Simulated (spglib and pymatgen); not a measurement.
## NdHg₃: one structure

```cif
data_Hg6Nd2
_chemical_formula_sum 'Nd2 Hg6'
_space_group_name_H-M_alt 'P63/mmc'
_space_group_IT_number 194
_space_group_name_Hall '-P 6c 2c'
_cell_length_a 6.77242
_cell_length_b 6.77242
_cell_length_c 5.00964
_cell_angle_alpha 90.000
_cell_angle_beta 90.000
_cell_angle_gamma 120.000
loop_
_atom_site_label
_atom_site_type_symbol
_atom_site_symmetry_multiplicity
_atom_site_Wyckoff_symbol
_atom_site_fract_x
_atom_site_fract_y
_atom_site_fract_z
_atom_site_occupancy
Nd1 Nd 2 d 0.66667 0.33333 0.25000 1
Hg1 Hg 6 h 0.16200 0.32400 0.25000 1
```

Q: Compute the powder pattern for Cu Kα radiation (λ = 1.54184 Å).

A: Simulated powder pattern, Cu Kα, λ = 1.54184 Å (kinematic, ideal powder, no thermal factors, no anomalous dispersion; the 30 strongest lines at most, above 1 %, up to 2θ = 90°):

```csv
2θ (°),d (Å),I/Imax (%),hkl
15.11,5.865,2.1,(1 0 -1 0)
30.48,2.933,25,(2 0 -2 0)
35.47,2.531,100,(2 0 -2 1)
35.85,2.505,22,(0002)
44.70,2.027,1.4,(2 1 -3 1)
47.75,1.905,15,(2 0 -2 2)
54.17,1.693,20,(2 2 -4 0)
63.44,1.466,3.1,(4 0 -4 0)
64.18,1.451,18,(2 0 -2 3)
66.44,1.407,16,(4 0 -4 1)
66.68,1.403,22,(2 2 -4 2)
75.07,1.265,3.9,(4 0 -4 2)
75.98,1.252,2.5,(0004)
84.03,1.152,3.0,(2 0 -2 4)
88.14,1.108,2.6,(4 2 -6 0)
88.80,1.102,7.9,(4 0 -4 3)
```

The structure is the DFT-relaxed one (GGA, GGA+U or r2SCAN) of Materials Project entry mp-1186314. Worked out with spglib and pymatgen to 0.01 Å.
